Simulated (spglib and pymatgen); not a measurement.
Film: Tm3Fe2Si3, Cmcm (No. 63), a = 4.0518 Å, b = 10.3828 Å, c = 13.4461 Å, α = β = γ = 90.00°.

Substrate: GaN, P6₃mc (No. 186), a = b = 3.1889 Å, c = 5.1924 Å, α = β = 90.00°, γ = 120.00°; face (100).

Question: Find a small coincidence cell for low-index faces of Tm3Fe2Si3 on GaN (100), and its misfit.

Answer: This is not unique; one that fits is lattice matching after Zur and McGill, cells up to 250 Å², about 3 % in length and 1 % in angle, strain as put on the film; geometry alone, chemistry at the interface ignored.

```tsv
film face	film meshes	substrate meshes	area (Å²)	side 1 (Å)	side 2 (Å)	angle (°)	strain 1 (%)	strain 2 (%)
(100)	none	–	–	–	–	–	–	–
(010)	none	–	–	–	–	–	–	–
(001)	7	9	149.0	8.22	18.28	82.4	+2.9	-1.6
(110)	3	14	231.8	13.77	16.83	89.9	+2.4	+0.7
```

GaN: Coordinates from mp-804 of the Materials Project (computed, not measured).

The structure is the DFT-relaxed one (GGA, GGA+U or r2SCAN) of Materials Project entry mp-1207959. (spglib and pymatgen; tolerance 0.01 Å.)
